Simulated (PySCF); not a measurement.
Al(Me)3(NH3) (C3H12AlN), SMILES [CH3][Al]([CH3])([CH3])<-[NH3] (connectivity only; charge and spin as stated), neutral, multiplicity 1.

Coordinates come from a B3LYP-D3(BJ)/def2-SVP optimisation. The isomer is the one that the SMILES or the coordinates give; other isomers of the formula were not compared. Other conformers were not sampled.

Computed with B3LYP-D3(BJ)/def2-SVP (PySCF 2.14.0).

Frequencies are harmonic and unscaled.

Modes within 1.5 cm⁻¹ of each other (mostly degenerate sets) share a row, with their intensities summed.

Computed harmonic wavenumbers and intensities:
| mode | ν (cm⁻¹) | IR (km/mol) | moving atoms (share of kinetic energy) |
|---|---|---|---|
| 1 | 91 | 0.0 | H 99 % |
| 2 | 108 | 0.0 | H 100 % |
| 3–4 | 112 | 0.1 | H 93 % |
| 5–6 | 132 | 10.7 | H 41 %, C 33 %, N 25 % |
| 7–8 | 167 | 0.5 | H 39 %, C 39 %, Al 19 % |
| 9 | 176 | 12.2 | H 39 %, C 25 %, Al 22 %, N 14 % |
| 10 | 386 | 7.0 | N 52 %, Al 28 %, H 17 % |
| 11–13 | 513 | 7.4 | H 86 % |
| 14 | 558 | 0.0 | H 85 %, C 15 % |
| 15–16 | 603 | 6.4 | C 41 %, H 37 %, Al 19 % |
| 17–18 | 665 | 12.8 | H 74 %, C 18 % |
| 19 | 714 | 158.9 | H 62 %, C 23 %, Al 15 % |
| 20–21 | 753 | 409.3 | H 51 %, Al 28 %, C 18 % |
| 22 | 1208 | 158.1 | H 82 %, N 14 % |
| 23–24 | 1216 | 75.6 | H 79 %, C 21 % |
| 25 | 1221 | 17.5 | H 81 %, C 16 % |
| 26–27 | 1430 | 1.5 | H 95 % |
| 28 | 1434 | 0.0 | H 95 % |
| 29–31 | 1442 | 0.8 | H 96 % |
| 32–33 | 1624 | 43.0 | H 95 % |
| 34–35 | 2991 | 52.4 | H 97 % |
| 36 | 2994 | 0.3 | H 97 % |
| 37–39 | 3067 | 100.4 | H 91 %, C 9 % |
| 40–41 | 3072 | 9.9 | H 91 %, C 9 % |
| 42 | 3073 | 67.3 | H 91 %, C 9 % |
| 43 | 3454 | 12.1 | H 98 % |
| 44–45 | 3571 | 60.9 | H 92 %, N 8 % |
